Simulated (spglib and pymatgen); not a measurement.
**NdHo$_{3}$: a form to analyse**

```yaml
crystal:
  lattice:
    - [7.25702, 0.00000, 0.00000]
    - [-3.62851, 6.28476, 0.00000]
    - [0.00000, 0.00000, 5.79867]
  atoms:
    - { symbol: Nd, position: [0.33333, 0.66667, 0.75000] }
    - { symbol: Nd, position: [0.66667, 0.33333, 0.25000] }
    - { symbol: Ho, position: [0.16478, 0.32957, 0.25000] }
    - { symbol: Ho, position: [0.83522, 0.67043, 0.75000] }
    - { symbol: Ho, position: [0.83522, 0.16478, 0.75000] }
    - { symbol: Ho, position: [0.16478, 0.83522, 0.25000] }
    - { symbol: Ho, position: [0.67043, 0.83522, 0.25000] }
    - { symbol: Ho, position: [0.32957, 0.16478, 0.75000] }
```

Question: Give the reciprocal lattice vectors (with 2π) and the volume of the Brillouin zone.

Answer: rows in 1/Å:
```
0.8658  0.4999  0.0000
0.0000  0.9997  0.0000
0.0000  0.0000  1.0836
```

Zone volume 0.9379 Å⁻³.

Question: Reduce the Γ-centred 7×7×8 Monkhorst–Pack mesh by symmetry and time reversal: how many points are left?

Answer: 40 of 392.

Coordinates from mp-973685 of the Materials Project (computed, not measured). By spglib and pymatgen, symprec 0.01 Å.
